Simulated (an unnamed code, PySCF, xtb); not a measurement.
Process, species as SMILES: CCCS + 3 [H][H] (H2) -> 3 C (CH4) + S (H2S)
Each molecule is optimised on its own at B3LYP-D3(BJ)/def2-TZVP (unnamed code), one conformer each, not searched for the lowest.
Geometry of the first species:
SMILES: CCCS
```xyz
12

C     -2.4057     0.1959    -0.1095
C     -0.9818     0.3628     0.4177
C      0.0462    -0.3022    -0.4884
S      1.7678    -0.2020     0.1171
H     -2.6783    -0.8597    -0.1806
H     -3.1274     0.6822     0.5488
H     -2.5142     0.6342    -1.1043
H     -0.7434     1.4264     0.5089
H     -0.8972    -0.0589     1.4217
H     -0.0003     0.1052    -1.4992
H     -0.1489    -1.3738    -0.5657
H      1.8724     1.1370     0.0777
```

Wanted: energy of full hydrogenation (enthalpy at 298 K, with B3LYP-D3(BJ) rigid-rotor harmonic-oscillator terms from PySCF), in eV. Correlated levels leave the core frozen unless marked. Spin-orbit coupling is left out. No relativistic terms. CBS marks a two-point X^-3 extrapolation of the correlation energy; Hartree-Fock from the larger set. [CCSD(T)-MP2]/basis is that difference in the basis named.

| level | program | energy of full hydrogenation (eV) | minus last row |
|---|---|---|---|
| GFN2-xTB | xtb | -2.13 | -0.33 |
| HF/cc-pV(D+d)Z | unnamed code | -2.41 | -0.61 |
| HF-D4/def2-TZVPD | PySCF + dftd4 | -1.92 | -0.12 |
| PBE/def2-TZVPD | unnamed code | -1.86 | -0.06 |
| revPBE-D3(BJ)/def2-TZVPD | unnamed code + dftd3 | -1.64 | 0.16 |
| revPBE-D4/def2-TZVPD | unnamed code + dftd4 | -1.57 | 0.23 |
| BHLYP-D4/def2-TZVPD | unnamed code + dftd4 | -2.00 | -0.20 |
| LC-wPBE-D4/def2-TZVPD | unnamed code + dftd4 | -1.81 | -0.01 |
| B2GP-PLYP-D4/def2-TZVPD | unnamed code + dftd4 | -1.83 | -0.03 |
| MP2/6-31G | unnamed code | -1.62 | 0.18 |
| RI-MP2/cc-pV(T+d)Z | unnamed code | -1.76 | 0.04 |
| RI-MP2/cc-pV(Q+d)Z | unnamed code | -1.72 | 0.08 |
| SCS-MP2/cc-pV(D+d)Z | unnamed code | -1.85 | -0.05 |
| SCS-MP2/cc-pV(T+d)Z | unnamed code | -1.84 | -0.04 |
| CCSD/6-31G* | unnamed code | -1.58 | 0.22 |
| CCSD/cc-pV(D+d)Z | unnamed code | -1.97 | -0.17 |
| CCSD(T)/6-31G* | unnamed code | -1.44 | 0.36 |
| CCSD(T)/cc-pVTZ | unnamed code | -1.87 | -0.07 |
| RI-MP2/CBS(cc-pV(T+d)Z,cc-pV(Q+d)Z)+[CCSD(T)-MP2]/cc-pV(D+d)Z | unnamed code | -1.82 | -0.02 |
| RI-MP2/CBS(cc-pV(T+d)Z,cc-pV(Q+d)Z)+[CCSD(T)-MP2]/cc-pV(T+d)Z | unnamed code | -1.81 | -0.01 |
| RI-MP2/CBS(aug-cc-pV(T+d)Z,aug-cc-pV(Q+d)Z)+[CCSD(T)-MP2]/aug-cc-pV(T+d)Z | unnamed code | -1.80 | 0.00 |
